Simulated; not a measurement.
Input and output of a self-consistent single point for FePt (P4/mmm, 2 atoms in the cell) (unnamed code).

Method of the run: LDA (PW92), default PAW files made with PBE (plane waves; the unnamed code).

```
CELL_PARAMETERS angstrom
      2.72000     0.00000     0.00000
      0.00000     2.72000     0.00000
      0.00000     0.00000     3.71000
ATOMIC_POSITIONS crystal
  Fe 0.00000 0.00000 0.00000
  Pt 0.50000 0.50000 0.50000
```
Moments meant for the start (each program seeds them in its own way; μB, in the order of the atoms Fe Pt): 3.0 0.0.

Reference input (self-consistent single point, DFT, PBE, plane waves, default PAW files): basis.ecutwfc = 420 eV; kpoints.mp_grid.grid = 9 9 7; hamiltonian.xc = pbe; hamiltonian.pseudopotentials = {kind: paw} (the program's default PAW files); magnetization.spin_polarized = true; scf.occupations.method = gaussian; scf.occupations.width = 0.1 eV. This run's input differs from it in these lines:

Input for the unnamed code:
```diff
@@ -14,3 +14,3 @@
 hamiltonian:
-  xc: pbe
+  xc: lda
   pseudopotentials: { kind: paw }
```

Output, abridged:

```
SCF iter   1: F=—  HF=-16665.490829 eV  |F-HF|=—  |Δ(HF+E_count)|=         —  Δρ=7.22e-2 (↑5.17e-2 ↓7.22e-2)  dr2=5.24e0  dr2_m=9.79e-2  M=2.708 μB ∫|m|=2.762 μB  β_m=0.30  ethr=3.10e-3  ⟨swp⟩=4.6  Hψ=10123  notcnv=0
Mixer restart at iter 1: flushing history
all-band conjugate gradients solve this SCF's bands
preconditioner: auto → none
   [... lines left out ...]
SCF iter  11: F=—  HF=-16665.188394 eV  |F-HF|=—  |Δ(HF+E_count)|=   2.08e-7  Δρ=9.85e-6 (↑5.57e-6 ↓9.85e-6)  dr2=4.21e-8  dr2_m=4.69e-9  M=3.191 μB ∫|m|=3.300 μB  β_m=0.79  ethr=1.36e-9  ⟨swp⟩=2.2  Hψ=4016  notcnv=0  defer=132
SCF iter  12: F=-16665.188394 eV  HF=-16665.188394 eV  |F-HF|=1.17e-8  |Δ(HF+E_count)|=   9.55e-9  Δρ=4.66e-6 (↑2.17e-6 ↓4.66e-6)  dr2=1.26e-8  dr2_m=5.51e-10  M=3.191 μB ∫|m|=3.300 μB  ethr=1.24e-10  ⟨swp⟩=5.0  Hψ=9595  notcnv=0
SCF 1 converged in 12 iterations: F = -16665.188394 eV  dr2 = 1.26e-8
Magnetization: 3.1910 μB (18.5955 up, 15.4045 down)
Absolute magnetization: 3.3003 μB (∫|ρ↑−ρ↓|, with the PAW one-centre terms)
Spin contamination: 0.0766 ħ² per cell (⟨S²⟩ above its minimum at these occupations)
Per-site moments (μB) at R_I (Å): [(2.859384379357098, 1.1022494772764695), (0.3608146624849881, 1.1022494772764695)]
Free energy (F): -16665.188394 eV
Internal energy: -16665.181987 eV  (E = F + TS)
E sigma→0 (E₀):  -16665.185191 eV
Entropy (-TS):   -0.006407 eV (-3.204 meV/atom)
Fermi energy:    20.327128 eV
--- Forces (eV/Å), atoms counted from 1 ---
  atom   1  Fe    -0.00000000     0.00000000     0.00000000
  atom   2  Pt     0.00000000    -0.00000000    -0.00000000
--- Stress (GPa, compression-positive) ---
      -12.768678      -0.000000      -0.000000
       -0.000000     -12.768678      -0.000000
       -0.000000      -0.000000      -9.360870
  P = ⅓ Tr σ = -11.6327 GPa (-116.327 kbar)
  The stress holds the Pulay correction. Without it, at fixed plane waves, as pw.x and ABINIT print it: P = -11.7177 GPa
```

The run converged in 12 iterations. Against the reference run the pressure goes from 4.69 to -11.63 GPa and the size of the net moment goes from 1.63 to 1.60 μB/atom.

The starting cell has typed, rounded lattice constants, without a prior relaxation at this level. The magnetic order is the one reached from the typed start; others were not searched systematically. With a pressure of about -12 GPa the cell is away from its equilibrium volume at this level. The unnamed code's pressure includes its estimate of the finite-basis (Pulay) stress.
